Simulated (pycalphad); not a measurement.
## Effect of Y content in Cu-Y

CALPHAD calculation (pycalphad, COST 507 light-alloy database (1999)), 1 atm. The data set is of 1999 and partly superseded. Amounts are mole fractions of atoms.

### Question
One of these alloys has its liquidus at 1281 K, its solidus at 1153 K, and holds FCC_A1 0.65, CU6Y 0.35 at 950 K. Which?
(A) Cu-18.5Y (at.%)
(B) Cu-4.62Y (at.%)
(C) Cu-13.87Y (at.%)
(D) Cu-9.25Y (at.%)
(E) Cu-27.75Y (at.%)

### Answer
B, Cu-4.62Y (at.%). The others: Cu-9.25Y (at.%), liquidus 1158, solidus 1153; Cu-13.87Y (at.%), liquidus 1193, solidus 1172; Cu-18.5Y (at.%), liquidus 1241, solidus 1184; Cu-27.75Y (at.%), liquidus 1181, solidus 1149

Database names, with the compositions (at.%) that they take in these runs: CU6Y: Cu 84-87 Y 13-16. FCC_A1 is fcc.
